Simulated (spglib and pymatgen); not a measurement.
# SnO structure problem

This cell was written in a non-standard basis with a shifted origin.

```yaml
crystal:
  lattice:
    - [0.00000, -5.47559, 0.00000]
    - [5.47382, 0.00000, 10.22196]
    - [2.73691, 2.73780, 10.22196]
  atoms:
    - { symbol: O, position: [0.83602, 0.95109, 0.47696] }
    - { symbol: O, position: [0.33602, 0.95109, 0.47696] }
    - { symbol: O, position: [0.35990, 0.45109, 0.47696] }
    - { symbol: O, position: [0.85990, 0.45109, 0.47696] }
    - { symbol: Sn, position: [0.97527, 0.83723, 0.20468] }
    - { symbol: Sn, position: [0.72065, 0.56495, 0.74924] }
    - { symbol: Sn, position: [0.24755, 0.06495, 0.74924] }
    - { symbol: Sn, position: [0.44837, 0.33723, 0.20468] }
```

Question: Reduce this cell to its standard setting and name the space group.

Answer: Orthorhombic, point group mmm, Pearson symbol oS16; the primitive cell holds 8 atoms. Sites, in one of the equivalent choices of origin:

Space group Cmce (No. 64); a = 5.474 Å, b = 5.476 Å, c = 10.222 Å, α = 90.00°, β = 90.00°, γ = 90.00°

```csv
atom,site,symmetry,x,y,z
Sn,8f,m..,0.0000,0.2366,0.3639
O,8e,.2.,0.2500,0.4881,0.2500
```

Structure: Materials Project mp-545820, relaxed with DFT. (spglib and pymatgen; tolerance 0.01 Å.)
